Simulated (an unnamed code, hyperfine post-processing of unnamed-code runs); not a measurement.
**Fermi-contact shifts in NaZr2CuF11**

Aim: the shifts that the unpaired electrons of Cu give to the NMR lines of 23Na, 19F and 91Zr in NaZr2CuF11 at 330 K.

Program: the unnamed code. Level of theory: DFT, PBEsol+U, plane-wave PAW, default files (PAW set soft_2), collinear spin, scalar-relativistic. Results are calculated unless marked as measured.

## (1) Set-up

The cell holds 15 atoms: 2 Zr, 1 Cu, 1 Na and 11 F. Its edges and angles: a = 5.569 Å, b = 5.890 Å, c = 7.768 Å, α = 110.5°, β = 96.2°, γ = 106.0°.

The cell is a computed entry of the Materials Project; it need not be the form that is stable at ambient conditions. The atoms were relaxed beforehand at this level of theory at fixed cell, with all moments parallel.

## (2) All moments parallel

The hyperfine field is read from the state with all Cu moments parallel, which stands for the saturated paramagnet. A Hubbard U holds the open shell closer to the ion than the plain functional does, which changes how much spin reaches the ligands.

Contents of input.yaml:

```yaml
crystal:
  lattice:
    - [5.5692702783, 0.0, 0.0]
    - [-1.6217867137, 5.6622477598, 0.0]
    - [-0.8323588434, -3.0675588436, 7.0880039888]
  atoms:
    - { symbol: Zr, position: [0.5153382492, 0.7311772249, 0.2378588327] }
    - { symbol: Zr, position: [0.4846617508, 0.2688227751, 0.7621411673] }
    - { symbol: Cu, position: [0.0, 0.5, 0.5], spin: 1.0 }
    - { symbol: Na, position: [0.0, 0.0, 0.0] }
    - { symbol: F, position: [0.6578688384, 0.6555990423, 0.979894846] }
    - { symbol: F, position: [0.5, 0.0, 0.5] }
    - { symbol: F, position: [0.2318639507, 0.524094003, 0.3370972462] }
    - { symbol: F, position: [0.2342869583, 0.4039573326, 0.6450493384] }
    - { symbol: F, position: [0.7657130417, 0.5960426674, 0.3549506616] }
    - { symbol: F, position: [0.8072880107, 0.0492038246, 0.2851978685] }
    - { symbol: F, position: [0.3421311616, 0.3444009577, 0.020105154] }
    - { symbol: F, position: [0.7379483902, 0.1708390484, 0.8839815083] }
    - { symbol: F, position: [0.7681360493, 0.475905997, 0.6629027538] }
    - { symbol: F, position: [0.1927119893, 0.9507961754, 0.7148021315] }
    - { symbol: F, position: [0.2620516098, 0.8291609516, 0.1160184917] }
magnetization:
  spin_polarized: true
kpoints:
  mp_grid: { grid: [5, 5, 3] }
scf:
  lower_state_search: "off"
  occupations: { method: fermi_dirac, width: 0.02 }
hamiltonian:
  xc: pbesol
  hubbard: [{ species: Cu, l: d, u_eff: 6 }]
output:
  efg:
    contact_densities: true
    quadrupole_moments_barn: { Zr: -0.176, Cu: -0.22, Na: 0.104 }
  forces: false
  write_density: true
  write_potential: true
  elf: true
  volumetric_format: npy
```

Launch:

```sh
dft run input.yaml --threads 4 --pin off --max-ram 8192MiB --backend cpu --events-out ev --progress --plain --runs-dir out
```

Numbers of over 12 decimals in the logs are rounded to 6 here.

Log:

```text
[a pick of lines, long numbers rounded; other set-up, energy and force rows are left out]
Functional definition: PBEsol
Crystal: 15 atoms, lattice volume = 223.517 Å³
Basis set: ecut = 420 eV, 4377 PW (Γ)
Symmetry: 2 space group operations
Magnetic group: BNS 2.4 (UNI 4), of the structure as read, at distance tolerance 6.1e-5 Å
k-points: 38 of 75
Functional: x = pbesol(κ = 0.804, μ = 0.123457), c = pbesol(β = 0.046)
SCF iter   1: F=—  HF=-25154.410028 eV  |F-HF|=—  |Δ(HF+E_count)|=         —  Δρ=1.06e-1 (↑6.17e-2 ↓1.06e-1)  dr2=4.79e1  dr2_m=2.23e0  M=0.035 μB ∫|m|=0.072 μB  β_m=0.30  ethr=3.10e-3  ⟨swp⟩=6.0  Hψ=21985  notcnv=0  defer=51
preconditioner: auto → none  [metal: Δε(μ)=0.003 eV  Ē_g=16.750 eV  σ=0.020 eV  W_gap=0.04  n_scr=62 (ndim 8)  ℏωp=26.6 eV  f_vac=0.175  D(μ)=16.10/eV (n_scr^D=180)  sad-step TF]
SCF iter   2: F=—  HF=-25144.212232 eV  |F-HF|=—  |Δ(HF+E_count)|=    1.02e1  Δρ=4.61e-2 (↑2.40e-2 ↓4.61e-2)  dr2=9.81e0  dr2_m=6.13e-1  M=0.951 μB ∫|m|=0.968 μB  β_m=0.30  ethr=3.10e-3  ⟨swp⟩=3.0  Hψ=15881  notcnv=0  defer=528
preconditioner: auto → Resta (q_TF=auto, 2.489 Å⁻¹)  ε∞=3.5  [insulator: Δε(μ)=0.064 eV  Ē_g=16.875 eV  σ=0.020 eV  W_gap=0.66  n_scr=62 (ndim 8)  ℏωp=26.6 eV  f_vac=0.179  D(μ)=2.38/eV (n_scr^D=10)  ε∞_Penn≈3.5]
SCF iter   3: F=—  HF=-25142.155405 eV  |F-HF|=—  |Δ(HF+E_count)|=    2.06e0  Δρ=1.99e-2 (↑1.57e-2 ↓1.99e-2)  dr2=1.96e0  dr2_m=1.25e-1  M=1.000 μB ∫|m|=1.036 μB  β_m=1.00  ethr=3.10e-3  ⟨swp⟩=2.7  Hψ=12102  notcnv=0  defer=528
SCF iter   4: F=—  HF=-25142.079533 eV  |F-HF|=—  |Δ(HF+E_count)|=   7.59e-2  Δρ=1.15e-2 (↑9.77e-3 ↓1.15e-2)  dr2=9.71e-1  dr2_m=1.03e-2  M=1.000 μB ∫|m|=1.067 μB  β_m=1.00  ethr=1.52e-3  ⟨swp⟩=2.5  Hψ=11513  notcnv=0  defer=548
SCF iter   5: F=—  HF=-25142.369818 eV  |F-HF|=—  |Δ(HF+E_count)|=   2.90e-1  Δρ=6.10e-3 (↑4.04e-3 ↓6.10e-3)  dr2=1.34e-1  dr2_m=1.84e-2  M=1.000 μB ∫|m|=1.074 μB  β_m=1.00  ethr=7.53e-4  ⟨swp⟩=3.0  Hψ=11684  notcnv=0  defer=548
SCF iter   6: F=—  HF=-25142.558822 eV  |F-HF|=—  |Δ(HF+E_count)|=   1.89e-1  Δρ=8.91e-3 (↑3.51e-3 ↓8.91e-3)  dr2=2.55e-1  dr2_m=1.94e-2  M=1.000 μB ∫|m|=1.076 μB  β_m=1.00  ethr=1.04e-4  ⟨swp⟩=2.6  Hψ=12500  notcnv=0  defer=606
SCF iter   7: F=—  HF=-25142.660241 eV  |F-HF|=—  |Δ(HF+E_count)|=   1.01e-1  Δρ=5.01e-3 (↑3.34e-3 ↓5.01e-3)  dr2=7.43e-2  dr2_m=2.39e-3  M=1.000 μB ∫|m|=1.067 μB  β_m=0.30  ethr=1.04e-4  ⟨swp⟩=3.2  Hψ=11351  notcnv=0  defer=606
SCF iter   8: F=—  HF=-25142.722820 eV  |F-HF|=—  |Δ(HF+E_count)|=   6.26e-2  Δρ=1.47e-3 (↑1.13e-3 ↓1.47e-3)  dr2=9.23e-3  dr2_m=1.96e-3  M=1.000 μB ∫|m|=1.069 μB  β_m=1.00  ethr=5.76e-5  ⟨swp⟩=2.6  Hψ=12482  notcnv=0  defer=594
SCF iter   9: F=—  HF=-25142.782742 eV  |F-HF|=—  |Δ(HF+E_count)|=   5.99e-2  Δρ=1.62e-3 (↑5.11e-4 ↓1.62e-3)  dr2=1.05e-2  dr2_m=8.73e-4  M=1.000 μB ∫|m|=1.067 μB  β_m=1.00  ethr=7.15e-6  ⟨swp⟩=2.6  Hψ=10863  notcnv=0  defer=594
SCF iter  10: F=—  HF=-25142.814667 eV  |F-HF|=—  |Δ(HF+E_count)|=   3.19e-2  Δρ=2.91e-4 (↑2.91e-4 ↓2.61e-4)  dr2=3.10e-4  dr2_m=1.38e-5  M=1.000 μB ∫|m|=1.065 μB  β_m=1.00  ethr=7.15e-6  ⟨swp⟩=2.9  Hψ=11075  notcnv=0  defer=594
[...]
SCF iter  17: F=—  HF=-25142.865312 eV  |F-HF|=—  |Δ(HF+E_count)|=   1.84e-4  Δρ=8.39e-5 (↑5.31e-5 ↓8.39e-5)  dr2=1.78e-5  dr2_m=1.49e-6  M=1.000 μB ∫|m|=1.060 μB  β_m=0.88  ethr=1.12e-7  ⟨swp⟩=2.0  Hψ=10424  notcnv=0  defer=589
SCF iter  18: F=—  HF=-25142.865582 eV  |F-HF|=—  |Δ(HF+E_count)|=   2.70e-4  Δρ=5.66e-5 (↑4.52e-5 ↓5.66e-5)  dr2=1.05e-5  dr2_m=8.12e-7  M=1.000 μB ∫|m|=1.060 μB  β_m=0.94  ethr=1.38e-8  ⟨swp⟩=2.0  Hψ=10391  notcnv=0  defer=589
SCF iter  19: F=—  HF=-25142.865597 eV  |F-HF|=—  |Δ(HF+E_count)|=   1.48e-5  Δρ=2.63e-5 (↑1.57e-5 ↓2.63e-5)  dr2=1.36e-6  dr2_m=2.76e-7  M=1.000 μB ∫|m|=1.060 μB  β_m=0.97  ethr=8.14e-9  ⟨swp⟩=2.0  Hψ=10391  notcnv=0  defer=589
SCF iter  20: F=—  HF=-25142.865604 eV  |F-HF|=—  |Δ(HF+E_count)|=   7.04e-6  Δρ=2.26e-5 (↑1.81e-5 ↓2.26e-5)  dr2=1.91e-6  dr2_m=8.83e-8  M=1.000 μB ∫|m|=1.060 μB  β_m=0.99  ethr=1.05e-9  ⟨swp⟩=2.0  Hψ=10391  notcnv=0  defer=589
SCF iter  21: F=—  HF=-25142.865606 eV  |F-HF|=—  |Δ(HF+E_count)|=   1.97e-6  Δρ=2.13e-5 (↑2.02e-5 ↓2.13e-5)  dr2=2.31e-6  dr2_m=1.08e-8  M=1.000 μB ∫|m|=1.060 μB  β_m=0.79  ethr=1.05e-9  ⟨swp⟩=2.3  Hψ=10413  notcnv=0  defer=589
iter 22 met the thresholds in force, and the SCF goes on: an eigenvalue changes by 0.22 meV, over its tolerance of 0.07 meV (output.eigenvalues, Limitations)
SCF iter  22: F=-25142.865605 eV  HF=-25142.865605 eV  |F-HF|=2.42e-8  |Δ(HF+E_count)|=   3.22e-7  Δρ=2.74e-6 (↑1.69e-6 ↓2.74e-6)  dr2=3.44e-8  dr2_m=1.89e-9  M=1.000 μB ∫|m|=1.060 μB  β_m=0.90  ethr=7.75e-11  ⟨swp⟩=9.4  Hψ=24365  notcnv=0
iter 23 met the thresholds in force, and the SCF goes on: an eigenvalue changes by 0.15 meV, over its tolerance of 0.06 meV (output.eigenvalues, Limitations)
SCF iter  23: F=-25142.865606 eV  HF=-25142.865606 eV  |F-HF|=7.41e-9  |Δ(HF+E_count)|=   4.98e-8  Δρ=1.41e-6 (↑1.06e-6 ↓1.41e-6)  dr2=7.65e-9  dr2_m=5.20e-10  M=1.000 μB ∫|m|=1.060 μB  β_m=1.00  ethr=2.67e-11  ⟨swp⟩=1.0  Hψ=16471  notcnv=0
SCF iter  24: F=-25142.865606 eV  HF=-25142.865606 eV  |F-HF|=1.66e-8  |Δ(HF+E_count)|=   2.38e-8  Δρ=2.18e-6 (↑1.86e-6 ↓2.18e-6)  dr2=2.23e-8  dr2_m=4.56e-10  M=1.000 μB ∫|m|=1.060 μB  ethr=5.93e-12  ⟨swp⟩=1.7  Hψ=17559  notcnv=0
SCF 1 converged in 24 iterations: F = -25142.865606 eV  dr2 = 2.23e-8
SCF converged after 24 iterations
an eigenvalue changed by more than its tolerance at an iteration that met the thresholds in force, so the SCF went on 2 times, its first undamped step at iteration 23: the last check found none over its tolerance
Magnetization: 1.0000 μB (65.0000 up, 64.0000 down)
Absolute magnetization: 1.0422 μB (∫|ρ↑−ρ↓|, with the PAW one-centre terms)
Per-site moments (μB) at R_I (Å): [(0.00299494, 0.800229), (0.00299494, 0.800229), (0.800585, 0.789588), (2.6022902624415325e-5, 0.933066), (0.00064626, 0.896485), (-7.919144161747294e-7, 0.876493), (0.041540, 0.789588), (0.037588, 0.807260), (0.037588, 0.807260), (0.000834658, 0.824992), (0.00064626, 0.896485), (0.00180738, 0.800229), (0.041540, 0.789588), (0.000834658, 0.824992), (0.00180738, 0.800229)]
Free energy (F): -25142.865606 eV
Fermi energy:    2.631280 eV
--- PAW observables at the nuclei: V_zz in 10²¹ V/m², potentials from the cell's mean, atoms counted from 1 ---
  atom   1  Zr V_zz =    +7.612932   η = 0.2983   by run symmetry: allowed   C_q = -32.3981 MHz
            electrostatic potential = -5916.039381 V   contact ρ = 489719.347973 e/Å³   contact ρ_s (e/Å³): all electrons +0.171477, valence +0.173419
  atom   2  Zr V_zz =    +7.612932   η = 0.2983   by run symmetry: allowed   C_q = -32.3981 MHz
            electrostatic potential = -5916.039381 V   contact ρ = 489719.347973 e/Å³   contact ρ_s (e/Å³): all electrons +0.171477, valence +0.173419
  atom   3  Cu V_zz =   -23.835605   η = 0.1778   by run symmetry: allowed   C_q = +126.7953 MHz
            electrostatic potential = -3748.130512 V   contact ρ = 147235.018230 e/Å³   contact ρ_s (e/Å³): all electrons -1.478202, valence +1.203244
  atom   4  Na V_zz =    +1.066188   η = 0.2837   by run symmetry: allowed   C_q = +2.6812 MHz
            electrostatic potential = -977.186271 V   contact ρ = 5875.447800 e/Å³   contact ρ_s (e/Å³): all electrons +0.000745, valence +0.000740
  atom   5  F  V_zz =    +5.654479   η = 0.2982   by run symmetry: allowed
            electrostatic potential = -734.438321 V   contact ρ = 3109.296572 e/Å³   contact ρ_s (e/Å³): all electrons +0.002978, valence +0.004307
  atom   6  F  V_zz =    +9.898004   η = 0.5236   by run symmetry: allowed
            electrostatic potential = -734.458456 V   contact ρ = 3108.991658 e/Å³   contact ρ_s (e/Å³): all electrons -0.000649, valence -0.000712
  atom   7  F  V_zz =   +12.042326   η = 0.0631   by run symmetry: allowed
            electrostatic potential = -734.498882 V   contact ρ = 3109.100236 e/Å³   contact ρ_s (e/Å³): all electrons +0.319829, valence +0.416096
  atom   8  F  V_zz =   +10.407028   η = 0.1224   by run symmetry: allowed
            electrostatic potential = -734.362738 V   contact ρ = 3109.194499 e/Å³   contact ρ_s (e/Å³): all electrons +0.343664, valence +0.432217
  atom   9  F  V_zz =   +10.407028   η = 0.1224   by run symmetry: allowed
            electrostatic potential = -734.362738 V   contact ρ = 3109.194499 e/Å³   contact ρ_s (e/Å³): all electrons +0.343664, valence +0.432217
  atom  10  F  V_zz =    +5.680957   η = 0.1063   by run symmetry: allowed
            electrostatic potential = -735.009373 V   contact ρ = 3109.890614 e/Å³   contact ρ_s (e/Å³): all electrons -0.009134, valence -0.007918
  atom  11  F  V_zz =    +5.654479   η = 0.2982   by run symmetry: allowed
            electrostatic potential = -734.438321 V   contact ρ = 3109.296572 e/Å³   contact ρ_s (e/Å³): all electrons +0.002978, valence +0.004307
  atom  12  F  V_zz =    +3.065374   η = 0.1164   by run symmetry: allowed
            electrostatic potential = -734.888695 V   contact ρ = 3109.886504 e/Å³   contact ρ_s (e/Å³): all electrons +0.005641, valence +0.009515
  atom  13  F  V_zz =   +12.042326   η = 0.0631   by run symmetry: allowed
            electrostatic potential = -734.498882 V   contact ρ = 3109.100236 e/Å³   contact ρ_s (e/Å³): all electrons +0.319829, valence +0.416096
  atom  14  F  V_zz =    +5.680957   η = 0.1063   by run symmetry: allowed
            electrostatic potential = -735.009373 V   contact ρ = 3109.890614 e/Å³   contact ρ_s (e/Å³): all electrons -0.009134, valence -0.007918
  atom  15  F  V_zz =    +3.065374   η = 0.1164   by run symmetry: allowed
            electrostatic potential = -734.888695 V   contact ρ = 3109.886504 e/Å³   contact ρ_s (e/Å³): all electrons +0.005641, valence +0.009515
--- Band table (eV; the first three rows and the last of 76) ---
  k-point 0 ↑: bands = ["-109.8999", "-68.0726", "-67.8229", "-66.2521", "-45.4840", "-45.3946", "-45.3858", "-24.0777", "-24.0738", "-24.0572", "-23.9309", "-23.8305", "-23.4663", "-19.5614", "-19.2274", "-19.1384", "-19.0000", "-18.9702", "-18.9071", "-18.4236", "-18.1316", "-18.0482", "-18.0129", "-17.9627", "-17.5593", "-17.4523", "-17.3732", "-4.9984", "-3.5888", "-3.5641", "-2.8792", "-2.7568", "-2.7418", "-2.3 [...]
  k-point 1 ↑: bands = ["-109.8999", "-68.0726", "-67.8229", "-66.2521", "-45.4840", "-45.3934", "-45.3870", "-24.0791", "-24.0720", "-23.9424", "-23.9288", "-23.8287", "-23.6235", "-19.3804", "-19.2366", "-19.1346", "-19.0362", "-18.9201", "-18.8771", "-18.6019", "-18.1451", "-18.0534", "-18.0126", "-17.9516", "-17.5595", "-17.4527", "-17.3748", "-5.0069", "-3.5923", "-3.5722", "-2.8695", "-2.7500", "-2.7277", "-2.5 [...]
  k-point 2 ↑: bands = ["-109.8999", "-68.0726", "-67.8229", "-66.2521", "-45.4840", "-45.3942", "-45.3863", "-24.0781", "-24.0731", "-24.0129", "-23.9303", "-23.8317", "-23.5293", "-19.4933", "-19.2219", "-19.1341", "-18.9935", "-18.9498", "-18.8893", "-18.5089", "-18.1409", "-18.0454", "-18.0244", "-17.9589", "-17.5539", "-17.4676", "-17.3740", "-4.9991", "-3.5951", "-3.5691", "-2.9359", "-2.7877", "-2.7213", "-2.4 [...]
  k-point 37 ↓: bands = ["-108.8280", "-66.6426", "-66.5494", "-65.8456", "-45.4839", "-45.3885", "-45.3832", "-24.0707", "-24.0658", "-23.9217", "-23.8686", "-23.8100", "-23.7116", "-19.2706", "-19.1730", "-19.0708", "-18.9380", "-18.8782", "-18.7759", "-18.6969", "-18.1171", "-18.0417", "-18.0000", "-17.9509", "-17.5545", "-17.4680", "-17.3724", "-3.4563", "-3.1181", "-2.8103", "-2.6410", "-2.5000", "-2.2667", "-2. [...]
Occupation matrices written to <dir>
```

Wall time 54 s (4 threads of Arm Neoverse V2, shared host); peak memory 1.6 GiB; 3.5 min of CPU time.

The cell holds 1.00 μB on 1 Cu, so S = 0.50. The contact field is B = (2μ₀/3) μB ρ_s, 7.769 T for 1 e/Å³, and A_iso = γB/(2πS) sums over all ions. The valence part leaves out the polarisation of the shells that the files keep in the core (H has none; for Li and Na most or all inner electrons count as valence):

| site | atom | atoms in cell | links to Cu | field (T) | valence part (T) | A_iso (MHz) |
| --- | --- | --- | --- | --- | --- | --- |
| Na | 4 | 1 | 2 Cu through links of 106° (2) | 0.00579 | 0.00575 | 0.131 |
| F(1) | 5 | 2 | no Cu within 3.2 Å | 0.0231 | 0.0335 | 1.85 |
| F(2) | 6 | 1 | no Cu within 3.2 Å | -0.00505 | -0.00553 | -0.404 |
| F(3) | 7 | 2 | bonded to 1 Cu at 1.91 Å | 2.48 | 3.23 | 199 |
| F(4) | 8 | 2 | bonded to 1 Cu at 1.96 Å | 2.67 | 3.36 | 214 |
| F(5) | 10 | 2 | bonded to 1 Cu at 2.44 Å | -0.0710 | -0.0615 | -5.69 |
| F(6) | 12 | 2 | no Cu within 3.2 Å | 0.0438 | 0.0739 | 3.51 |
| Zr | 1 | 2 | 3 Cu through links of 142° (1), 153° (1) and 172° (1) | 1.33 | 1.35 | -10.6 |

Spin density in the ac plane at fractional y = 0.500, with atoms of Cu and F within 0.2 Å of it.

Ten even steps from '0' (0.0 e/Å³) to '9' (2.7 e/Å³), each cell a mean:
```
000000000000000
000000000000000
000000000000000
000000000000000
000000000000000
000000000000000
000000000000000
000000000000000
210000000000002
920000000000006
620000000000004
000000000000000
000000000000000
000000000000000
000000000000000
000000000000000
000000000000000
000000000000000
000000000000000
000000000000000
```
Columns run along a (5.6 Å), rows up along c (7.8 Å). Atoms in or near the plane, at fractional coordinates: Cu at (0.00, 0.50), F at (0.23, 0.34), F at (0.77, 0.66).

No flip was run. Θ = 0 is used.

## (3) Other levels of theory

Spin transfer to the ligands hangs on how far the functional delocalises the open shell, so other levels show how much the fields depend on it.

Contact fields (T) with all moments parallel; times on 4 threads of Arm Neoverse V2, shared host. Each level takes the cutoff that its files ask for.

| level | moment (μB) | time | Na | F(1) | F(2) | F(3) | F(4) | F(5) |
| --- | --- | --- | --- | --- | --- | --- | --- | --- |
| PBEsol +U Cu 6 eV | 1.00 | 54 s | 0.00579 | 0.0231 | -0.00505 | 2.48 | 2.67 | -0.0710 |
| LDA +U Cu 7.5 eV | 1.00 | 44 s | 0.00553 | 0.0186 | -0.00515 | 2.39 | 2.58 | -0.0599 |
| r2SCAN | 1.00 | 65 s | 0.00372 | 0.0270 | -0.0128 | 3.17 | 3.31 | -0.188 |

## (4) Shifts at temperature

The shift is δ = B · g μB (S + 1) / (3 k_B (T − Θ)) with g = 2; at 330 K and Θ = 0 K one tesla gives 2035 ppm. The anisotropy is a sum over point dipoles on the Cu ions, scaled alike; on atoms bound to Cu, spin in their own p shell adds an anisotropy that this leaves out.

| site | nucleus | δ_iso (ppm) | reduced anisotropy (ppm) | asymmetry |
| --- | --- | --- | --- | --- |
| Na | 23Na | 12 | 95 | 0.09 |
| F(1) | 19F | 47 | 50 | 0.33 |
| F(2) | 19F | -10 | 140 | 0.65 |
| F(3) | 19F | 5060 | 526 | 0.05 |
| F(4) | 19F | 5430 | 488 | 0.06 |
| F(5) | 19F | -144 | 244 | 0.08 |
| F(6) | 19F | 89 | 42 | 0.55 |
| Zr | 91Zr | 2710 | -27 | 0.75 |

The reduced anisotropy is δ_zz − δ_iso, with zz the principal value farthest from δ_iso. The Weiss constant adds its own doubt: exchange couplings from semilocal functionals with a U can miss even their sign, and a Θ lower by 100 K would lower every shift by 23 %.

19F MAS at 7.05 T (282.5 MHz), 60 kHz, 330 K; contact and dipolar shift alone, no orbital or quadrupolar part; lines under 1.5 % of the strongest are left out. NMR lines, with heights relative to the strongest:

| position (ppm) | label | intensity |
| --- | --- | --- |
| -356.8 | F(5) -1 | 9.0 |
| -222.6 | F(2) -1 | 1.7 |
| -144.5 | F(5) centre | 83 |
| -10.3 | F(2) centre | 47 |
| 47.1 | F(1) centre | 100 |
| 67.9 | F(5) +1 | 6.5 |
| 89.2 | F(6) centre | 100 |
| 202.1 | F(2) +1 | 1.5 |
| 280.3 | F(5) +2 | 1.8 |
| 4633.2 | F(3) -2 | 3.6 |
| 4845.6 | F(3) -1 | 30 |
| 5010.2 | F(4) -2 | 2.9 |
| 5057.9 | F(3) centre | 41 |
| 5222.5 | F(4) -1 | 28 |
| 5270.3 | F(3) +1 | 13 |
| 5434.9 | F(4) centre | 46 |
| 5482.7 | F(3) +2 | 10 |
| 5647.2 | F(4) +1 | 13 |
| 5695.0 | F(3) +3 | 1.6 |
| 5859.6 | F(4) +2 | 8.3 |

## (5) Summary of results

```json
{
  "spin of Cu": "0.50",
  "23Na contact shift at 330 K, Θ = 0 K": "12 ppm",
  "19F contact shift at 330 K, Θ = 0 K": "47, -10, 5060, 5430, -144, 89 ppm",
  "91Zr contact shift at 330 K, Θ = 0 K": "2710 ppm"
}
```

At 330 K the Cu moments shift 23Na on Na by 12 ppm, 19F on F(1) by 47 ppm, 19F on F(2) by -10 ppm, 19F on F(3) by 5060 ppm, 19F on F(4) by 5430 ppm and 19F on F(5) by -144 ppm, scaled with a pure Curie law. No Weiss constant was computed, so the shifts are given for a pure Curie law; each 30 K of Θ would move them by about 9 %. Over the levels shown that keep the moment, the field at Na runs from 0.00372 T (r2SCAN) to 0.00579 T (PBEsol +U Cu 6 eV). 2 further runs of this session (trial settings, or flips that did not finish) are not shown. All this holds only well above the ordering temperature and the strongest exchange, neither of which is computed. The orbital (chemical) shift and the pseudocontact shift from g anisotropy are not included. g = 2 is used; Cu²⁺ has g near 2.2, which would raise the shifts by about a tenth. For anions bound to the magnetic ion the point-dipole anisotropy lacks the spin in their own p orbitals, and their lines are broad and relax fast. On F(1), F(3), F(4) and F(6) total and valence fields differ by over a quarter of the total (by up to 0.69 times the total); that core part hangs on the functional and on the program's treatment of the cores, and where it exceeds the total neither size nor sign of the shift is settled. The dipole sum is for a spherical crystallite; bulk susceptibility, which broadens real lines, and quadrupolar couplings are left out.

[Logs are printed without paths, hosts, clocks, repeated set-up lines and the standing remarks that a program may print on its own settings, such as how far it seeks lower states.]

[Hosts, paths, dates, database ids (printed as entryN), source tags and the programs' standing remarks are cut or masked in the printed files.]
